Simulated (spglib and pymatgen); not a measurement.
S: monoclinic, a = 10.8082 Å, b = 7.4097 Å, c = 16.0940 Å, α = 90.00°, β = 129.58°, γ = 90.00°.

Problem. Compute d for (201) and (1 1 -2) and their interplanar angle.

Solution. d(201) = 3.356 Å, d(1 1 -2) = 5.427 Å, angle between normals 92.8°; both lie in the zone [-1 5 2].

Problem. Compute d for (-1 0 3) and (-2 3 1) and their interplanar angle.

Solution. d(-1 0 3) = 5.277 Å, d(-2 3 1) = 2.217 Å, angle between normals 86.5°; both lie in the zone [-9 -5 -3].

Problem. Compute d for (3 -1 0) and (-2 1 3) and their interplanar angle.

Solution. d(3 -1 0) = 2.600 Å, d(-2 1 3) = 4.070 Å, angle between normals 121.4°; both lie in the zone [-3 -9 1].

The structure is the DFT-relaxed one (GGA, GGA+U or r2SCAN) of Materials Project entry mp-557488. Worked out with spglib and pymatgen to 0.01 Å.
